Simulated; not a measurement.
Worked example: self-consistent single point of PbF₂ (I4mm, 3 atoms in the cell) in the unnamed code.

Level of theory: PBEsol, harder PAW files (source: dft) made with PBE (plane waves; the unnamed code).

The change in words: lattice scaled by 0.98; basis.ecutwfc: 420 eV → 890 eV; hamiltonian.pseudopotentials: {kind: paw} (the program's default PAW files) → {kind: paw, source: dft}. Reference geometry:
```xyz
3
Lattice="0.0000 2.9552 2.9552 2.9552 0.0000 2.9552 2.9552 2.9552 0.0000" Properties=species:S:1:pos:R:3 pbc="T T T"
Pb     0.0000     0.0000     0.0500
F      1.4776     1.4776     1.4776
F      4.4327     4.4327     4.4327
```

Reference input (self-consistent single point, DFT, PBEsol, plane waves, PAW files made with PBE): basis.ecutwfc = 420 eV; kpoints.mp_grid.grid = 7 7 7; hamiltonian.xc = pbesol; hamiltonian.pseudopotentials = {kind: paw} (the program's default PAW files); scf.occupations.method = fermi_dirac; scf.occupations.width = 0.02 eV. This run's input differs from it in these lines:

Input for the unnamed code:
```diff
@@ -2,5 +2,5 @@
   lattice:
-    - [0.00000000, 2.95515000, 2.95515000]
-    - [2.95515000, 0.00000000, 2.95515000]
-    - [2.95515000, 2.95515000, 0.00000000]
+    - [0.00000000, 2.89604700, 2.89604700]
+    - [2.89604700, 0.00000000, 2.89604700]
+    - [2.89604700, 2.89604700, 0.00000000]
   atoms:
@@ -10,3 +10,3 @@
 basis:
-  ecutwfc: 420.0
+  ecutwfc: 890.0
 kpoints:
@@ -15,3 +15,3 @@
   xc: pbesol
-  pseudopotentials: { paw: { folder: ./paw }, kind: paw }
+  pseudopotentials: { kind: paw, source: dft }
 scf:
```

Log, with long lists cut:

```
SCF iter   1: F=—  HF=-16744.982542 eV  |F-HF|=—  |Δ(HF+E_count)|=         —  Δρ=1.29e-1  dr2=6.86e0  ethr=3.10e-3  ⟨swp⟩=5.2  Hψ=3963  notcnv=0
all-band conjugate gradients solve this SCF's bands
preconditioner: auto → none
SCF iter   2: F=—  HF=-16743.389730 eV  |F-HF|=—  |Δ(HF+E_count)|=    1.59e0  Δρ=8.68e-2  dr2=2.36e0  ethr=3.10e-3  ⟨swp⟩=3.8  Hψ=2269  notcnv=0
   [... lines left out ...]
SCF iter   5: F=—  HF=-16742.753225 eV  |F-HF|=—  |Δ(HF+E_count)|=   2.48e-3  Δρ=4.00e-4  dr2=6.41e-5  ethr=1.62e-5  ⟨swp⟩=3.0  Hψ=1800  notcnv=0
SCF iter   6: F=—  HF=-16742.753274 eV  |F-HF|=—  |Δ(HF+E_count)|=   4.88e-5  Δρ=1.86e-4  dr2=1.36e-5  ethr=1.78e-7  ⟨swp⟩=2.0  Hψ=1600  notcnv=0
SCF iter   7: F=—  HF=-16742.753270 eV  |F-HF|=—  |Δ(HF+E_count)|=   4.00e-6  Δρ=4.40e-5  dr2=7.73e-7  ethr=3.79e-8  ⟨swp⟩=2.7  Hψ=1436  notcnv=0
SCF iter   8: F=-16742.753270 eV  HF=-16742.753270 eV  |F-HF|=8.39e-9  |Δ(HF+E_count)|=   2.22e-7  Δρ=4.44e-6  dr2=1.17e-8  ethr=2.78e-10  ⟨swp⟩=7.0  Hψ=4381  notcnv=0
SCF 1 converged in 8 iterations: F = -16742.753270 eV  dr2 = 1.17e-8
Free energy (F): -16742.753270 eV
Internal energy: -16742.753270 eV  (E = F + TS)
E sigma→0 (E₀):  -16742.753270 eV
Fermi energy:    9.518003 eV
--- Forces (eV/Å), atoms counted from 1 ---
  atom   1  Pb    -0.00000000     0.00000000    -0.11717313
  atom   2  F      0.00000000     0.00000000     0.05875489
  atom   3  F     -0.00000000    -0.00000000     0.05875489
--- Stress (GPa, compression-positive) ---
        4.842042       0.000000       0.000000
        0.000000       4.842042       0.000000
        0.000000       0.000000       4.849914
  P = ⅓ Tr σ = 4.8447 GPa (48.447 kbar)
  The stress holds the Pulay correction. Without it, at fixed plane waves, as pw.x and ABINIT print it: P = 4.3868 GPa
```

The run converged in 8 iterations. Against the reference run the pressure goes from -0.39 to 4.84 GPa, the largest force goes from 0.067 to 0.117 eV/Å and the gap on the mesh goes from 4.355 to 4.315 eV.

The starting cell has typed, rounded lattice constants, without a prior relaxation at this level. Its lattice was rescaled by up to half a per cent. One atom was moved a little off its site on purpose. For this run, on top of that: lattice scaled by 0.98. Spin-orbit coupling is off. The unnamed code's pressure includes its estimate of the finite-basis (Pulay) stress. The cutoff lies below the one recommended for these files.
